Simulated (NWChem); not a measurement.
Molecule: C5H2F2; SMILES C#CC(F)(F)C#C

All runs: NWChem. Pople sets run with spherical d functions. Geometry: optimised at PBE0/def2-SVP. Level: M06-2X/6-31G* with SMD (1 M gas to 1 M solution), gas-phase geometry.

```
solvent          dielectric constant  solvation free energy (kcal/mol)  cavity-dispersion-structure term (kcal/mol)  dipole in solution (D)
---------------  -------------------  --------------------------------  -------------------------------------------  ----------------------
water                           78.4                               0.3                                          6.8                    3.08
anisole                         4.22                              -2.8                                          2.1                       …
acetonitrile                    35.7                              -4.0                                          2.4                    3.07
n-hexane                        1.88                              -2.4                                          0.4                    2.69
tetrahydrofuran                 7.43                              -3.2                                          2.4                    2.98
dichloromethane                 8.93                              -4.6                                          1.2                    3.00
```

Q: Fill in the missing entries.

A: 
- anisole, dipole in solution (D): 2.90
